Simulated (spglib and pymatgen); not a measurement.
**NdSe in Fm-3m**

Space group Fm-3m (No. 225); a = b = c = 5.9739 Å, α = β = γ = 90.00°

```json
[
 {"atom": "Nd", "site": "4a", "symmetry": "m-3m", "x": "0.0000", "y": "0.0000", "z": "0.0000"},
 {"atom": "Se", "site": "4b", "symmetry": "m-3m", "x": "0.5000", "y": "0.5000", "z": "0.5000"}
]
```

The cell is strained by -3 % along [111]; perpendicular directions and fractional coordinates are kept.

Question: Which space group has the crystal after this change?

Answer: Trigonal, point group -3m (order 12, from 48), Pearson symbol hR2. Sites in one of the equivalent settings:

Space group R-3m, hexagonal axes (No. 166); a = b = 4.224 Å, c = 10.037 Å, α = β = 90.00°, γ = 120.00°

| atom | site | symmetry | x | y | z |
|---|---|---|---|---|---|
| Nd | 3a | -3m | 0.0000 | 0.0000 | 0.0000 |
| Se | 3b | -3m | 0.0000 | 0.0000 | 0.5000 |

The structure is the DFT-relaxed one (GGA, GGA+U or r2SCAN) of Materials Project entry mp-1453. Analysis: spglib and pymatgen, 0.01 Å.
